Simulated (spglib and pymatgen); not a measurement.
Space group P-6m2 (No. 187); a = b = 4.116 Å, c = 3.901 Å, α = β = 90.00°, γ = 120.00°

| atom | site | symmetry | x | y | z |
|---|---|---|---|---|---|
| Tb | 1a | -6m2 | 0.0000 | 0.0000 | 0.0000 |
| P | 1f | -6m2 | 0.6667 | 0.3333 | 0.5000 |
| Pt | 1d | -6m2 | 0.3333 | 0.6667 | 0.5000 |

Describe the stacking of atomic layers parallel to (110) and the surface mesh of an ideal cut.

Surface mesh 3.901 Å × 7.128 Å, angle 90.0°, area 27.81 Å². The stacking repeats (up to a lateral shift) every 2.058 Å. Layers (atoms within 0.1 Å grouped), per mesh:

```csv
layer,height (Å),atoms,gap to next (Å)
1,0.00,P Pt Tb,2.06
```

Structure: Materials Project mp-7168, relaxed with DFT. By spglib and pymatgen, symprec 0.01 Å.
